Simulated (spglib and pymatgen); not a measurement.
Film: Ba2Sm(CuO2)3, P4/mmm (No. 123), a = b = 3.9087 Å, c = 12.1601 Å, α = β = γ = 90.00°.

Substrate: Ge, Fd-3m, origin choice 1 (No. 227), a = b = c = 5.6749 Å, α = β = γ = 90.00°; face (001).

Question: How well do low-index faces of Ba2Sm(CuO2)3 match Ge (001)? Give a small common cell within about 3 % in length and 1 % in angle.

Answer: One answer among several that fit: lattice matching after Zur and McGill, cells up to 250 Å², about 3 % in length and 1 % in angle, strain as put on the film; geometry alone, chemistry at the interface ignored.

| film face | film meshes | substrate meshes | area (Å²) | side 1 (Å) | side 2 (Å) | angle (°) | strain 1 (%) | strain 2 (%) |
|---|---|---|---|---|---|---|---|---|
| (001) | 1 | 1 | 16.1 | 4.01 | 4.01 | 90.0 | +2.7 | +2.7 |
| (100) | 1 | 3 | 48.3 | 4.01 | 12.04 | 90.0 | +2.7 | -1.0 |
| (110) | none | – | – | – | – | – | – | – |
| (101) | 4 | 13 | 209.3 | 4.01 | 52.17 | 90.0 | +2.7 | +2.1 |

Ge: The structure is the DFT-relaxed one (GGA, GGA+U or r2SCAN) of Materials Project entry mp-32.

The structure is the DFT-relaxed one (GGA, GGA+U or r2SCAN) of Materials Project entry mp-622576. Worked out with spglib and pymatgen to 0.01 Å.
